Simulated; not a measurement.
In doubt: one-shot GW on d or f shells is unsure, so the values of those runs are not to be relied on.

Excitons in BaNaCeSbO6 (F-43m).

```cif
data_structure
_symmetry_space_group_name_H-M 'P 1'
_symmetry_Int_Tables_number 1
_cell_length_a 6.0009
_cell_length_b 6.0009
_cell_length_c 6.0009
_cell_angle_alpha 60.000
_cell_angle_beta 60.000
_cell_angle_gamma 60.000
_cell_volume 152.81
loop_
_atom_site_label
_atom_site_type_symbol
_atom_site_fract_x
_atom_site_fract_y
_atom_site_fract_z
_atom_site_occupancy
Na1 Na 0.75000 0.75000 0.75000 1
Ba2 Ba 0.25000 0.25000 0.25000 1
Ce3 Ce 0.00000 0.00000 0.00000 1
Sb4 Sb 0.50000 0.50000 0.50000 1
O5 O 0.73731 0.26269 0.26269 1
O6 O 0.26269 0.73731 0.73731 1
O7 O 0.73731 0.73731 0.26269 1
O8 O 0.26269 0.26269 0.73731 1
O9 O 0.26269 0.73731 0.26269 1
O10 O 0.73731 0.26269 0.73731 1
```

The cell and positions are those that the Materials Project relaxed with its own functionals (PBE, PBE+U or r2SCAN), kept fixed. Spin-orbit coupling is left out unless a run names it.

A Bethe-Salpeter run (PBE orbitals; 4×4×4 mesh, bands v17 to c7, scissors 2.468 eV, screening to 150 eV, broadening 0.15 eV) has a direct gap of 4.35 eV among its transition levels and RPA ε∞ of 4.62.

Predict the lowest singlet and triplet excitons.

The lowest singlet lies at 3.420 eV, 0.933 eV below the direct gap of 4.353 eV; all 12 listed states are dark or nearly so. The lowest triplet lies 5 meV below the lowest singlet, which need not be its partner. Averaged over the axes and within the window, the tallest peak of ε₂ lies at 6.2 eV without the electron-hole interaction and at 5.3 eV with it (not always the same feature), and its height goes from 3.5 to 3.9; the share of the area under ε₂ that lies below the direct gap goes from 3 % (broadening alone) to 15 %. One cell of this mesh carries a screened Coulomb term of about 0.41 eV (Madelung constant of a cube times e² over ε∞ and the supercell's size), and the binding is 2.3 times that, so the term does not set it; only a second mesh can show it settled.

Limits: static screening, a rigid shift from a G0W0 run not at the basis limit; f levels unsure; no spin polarisation; f levels unsure; no spin-orbit coupling.

Measured cost: 30 s on 1 × NVIDIA H100 80GB HBM3 (shared by up to 6 runs) with 2 threads of AMD EPYC 7R13 (Zen 3), shared host (G0W0 and BSE, PBE, BaNaCeSbO6, 10 atoms, k-mesh 4×4×4, cutoff 420 eV, 248 empty bands, screening cutoff 150 eV, plasmon pole).

[Paths, hosts, dates, memory and timing lines, banners, echoed tables and standing remarks are left out of the program output.]

[Logs are printed without paths, hosts, clocks, repeated set-up lines and the standing remarks that a program may print on its own settings, such as how far it seeks lower states.]

[Runs of the session that timed out or met a known fault of the program may be left out.]

[Cells called generated may have been cut or substituted from an entry of the Crystallography Open Database or the Materials Project.]

[Hosts, paths, dates, database ids (printed as entryN), source tags and the programs' standing remarks are cut or masked in the printed files.]
